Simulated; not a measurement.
The gradient vanishes at this geometry of GeC(CH3)2.

```xyz
10

Ge    -0.0102     0.0000     0.7946
C      0.0600     0.0000     2.6343
C      1.6502     0.0000    -0.2680
H      2.5162     0.0000     0.3903
H      1.6739    -0.8885    -0.8990
H      1.6739     0.8885    -0.8990
C     -1.6634     0.0000    -0.2857
H     -1.3925     0.0000    -1.3408
H     -2.2541    -0.8868    -0.0633
H     -2.2541     0.8868    -0.0633
```
Charge 0, spin multiplicity 1.

Minimum or saddle, according to B3LYP (VWN5)-D3(BJ)/def2-TZVP, restricted?

First-order saddle, 104i cm⁻¹. Harmonic wavenumbers (cm⁻¹): 104i, 103, 115, 121, 162, 544 (the lowest ones). The lowest imaginary mode moves mainly H10, H9, H8. Stepping along it and relaxing lowers the energy by 0.66 kcal/mol: the network is kept, and the end is three-dimensional, 9 bonds (1 C with 1 neighbour, 2 C with 4 neighbours, 1 Ge with 3 neighbours) (that point against this one: another conformation or arrangement), and the point group is then C2v (minimum). The finite-difference Hessian keeps the D3 coordination weights fixed. Another start of this set ends 85.6 kcal/mol lower than the final point (C[C](C)=[Ge]; C2v).
